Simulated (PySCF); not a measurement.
F3Si, charge +1, singlet, geometry from GFN2-xTB (a state made from the parent by changing its charge), atoms displaced at random by about 0.03 Å a coordinate; B3LYP/6-31G, gradient (PySCF).

Here is a job for PySCF.
```python
from pyscf import gto, scf, dft

mol = gto.M(
    atom='''
F     1.514833   -0.030037    0.066481
Si   -0.005082   -0.044281   -0.008567
F    -0.731651    1.405371    0.084183
F    -0.839193   -1.265180   -0.100375
''',
    basis='6-31g',
    charge=1,
    spin=0,
    verbose=4,
)

mf = dft.RKS(mol)
mf.xc = 'b3lyp'
mf.grids.level = 1
mf.kernel()
g = mf.nuc_grad_method()
g.grid_response = True
grad = g.kernel()
```

What the program printed (banner, timings and long lists left out):

```
PySCF version 2.14.0

[INPUT] verbose = 4
[INPUT] num. atoms = 4
[INPUT] num. electrons = 40
[INPUT] charge = 1
[INPUT] spin (= nelec alpha-beta = 2S) = 0
[INPUT] symmetry False subgroup None
[INPUT] Mole.unit = angstrom
[INPUT] Symbol           X                Y                Z      unit          X                Y                Z       unit  Magmom
[INPUT]  1 F      1.514833000000  -0.030037000000   0.066481000000 AA    2.862619494453  -0.056761703604   0.125630882487 Bohr   0.0
[INPUT]  2 Si    -0.005082000000  -0.044281000000  -0.008567000000 AA   -0.009603588165  -0.083678962522  -0.016189283709 Bohr   0.0
[INPUT]  3 F     -0.731651000000   1.405371000000   0.084183000000 AA   -1.382620008764   2.655766293406   0.159082814344 Bohr   0.0
[INPUT]  4 F     -0.839193000000  -1.265180000000  -0.100375000000 AA   -1.585844935652  -2.390843698277  -0.189681259753 Bohr   0.0

nuclear repulsion = 178.041341329007
number of shells = 22
number of NR pGTOs = 112
number of NR cGTOs = 40
basis = 6-31g
ecp = {}

******** <class 'pyscf.dft.rks.RKS'> ********
method = RKS
initial guess = minao
damping factor = 0
level_shift factor = 0
DIIS = <class 'pyscf.scf.diis.CDIIS'>
diis_start_cycle = 1
diis_space = 8
diis_damp = 0
SCF conv_tol = 1e-09
SCF conv_tol_grad = None
SCF max_cycles = 50
direct_scf = True
direct_scf_tol = 1e-13
XC library pyscf.dft.libxc version 7.1.2
    S. Lehtola, C. Steigemann, M. J. T. Oliveira, and M. A. L. Marques,  SoftwareX 7, 1–5 (2018)
XC functionals = b3lyp
    P. J. Stephens, F. J. Devlin, C. F. Chabalowski, and M. J. Frisch,  J. Phys. Chem. 98, 11623 (1994)
radial grids:
    Treutler-Ahlrichs [JCP 102, 346 (1995); DOI:10.1063/1.469408] (M4) radial grids

becke partition: Becke, JCP 88, 2547 (1988); DOI:10.1063/1.454033
pruning grids: <function nwchem_prune>
grids dens level: 1
symmetrized grids: False
atomic radii adjust function: <function treutler_atomic_radii_adjust>
small_rho_cutoff = 0
Set gradient conv threshold to 3.16228e-05
Initial guess from minao.
tot grids = 22312
init E= -589.59061329289
  HOMO = -0.527667567514329  LUMO = -0.126224377707848  gap/eV = 10.92383
cycle= 1 E= -588.408467941421  delta_E= 1.18  |g|= 0.903  |ddm|= 2.07
  HOMO = -0.601976738640646  LUMO = -0.394391280559645  gap/eV = 5.64869
cycle= 2 E= -588.090954450008  delta_E= 0.318  |g|= 1.69  |ddm|= 2.46
  HOMO = -0.746104959083401  LUMO = -0.415282699379728  gap/eV = 9.00213
cycle= 3 E= -588.600128550058  delta_E= -0.509  |g|= 0.145  |ddm|= 1.36
  HOMO = -0.723319218083411  LUMO = -0.408115389318279  gap/eV = 8.57713
cycle= 4 E= -588.602794395056  delta_E= -0.00267  |g|= 0.081  |ddm|= 0.15
  HOMO = -0.728690166384035  LUMO = -0.402739452914636  gap/eV = 8.86957
cycle= 5 E= -588.603913050459  delta_E= -0.00112  |g|= 0.00401  |ddm|= 0.0556
  HOMO = -0.729191275944091  LUMO = -0.402929122771062  gap/eV = 8.87805
cycle= 6 E= -588.603913422353  delta_E= -3.72e-07  |g|= 0.00382  |ddm|= 0.00479
  HOMO = -0.729320692266874  LUMO = -0.402925879079309  gap/eV = 8.88166
cycle= 7 E= -588.60391585947  delta_E= -2.44e-06  |g|= 0.000316  |ddm|= 0.00251
  HOMO = -0.729345678085102  LUMO = -0.402883529903078  gap/eV = 8.88349
cycle= 8 E= -588.60391588416  delta_E= -2.47e-08  |g|= 4.16e-05  |ddm|= 0.000447
  HOMO = -0.729338644057134  LUMO = -0.402885061416759  gap/eV = 8.88325
cycle= 9 E= -588.603915884539  delta_E= -3.78e-10  |g|= 3.65e-06  |ddm|= 4.42e-05
  HOMO = -0.729339644490402  LUMO = -0.402885016939592  gap/eV = 8.88328
Extra cycle  E= -588.603915884533  delta_E= 5.34e-12  |g|= 7.15e-06  |ddm|= 7.65e-06
converged SCF energy = -588.603915884533

******** <class 'pyscf.grad.rks.Gradients'> for <class 'pyscf.dft.rks.RKS'> ********
unit = Eh/Bohr
grid_response = True
--------------- RKS gradients ---------------
         x                y                z
0 F    -0.0968272196     0.0040323412    -0.0035577173
1 Si     0.0129706268    -0.1305223721    -0.0076843373
2 F     0.0018733224     0.0005597043     0.0010759864
3 F     0.0819832703     0.1259303266     0.0101660681
----------------------------------------------
```
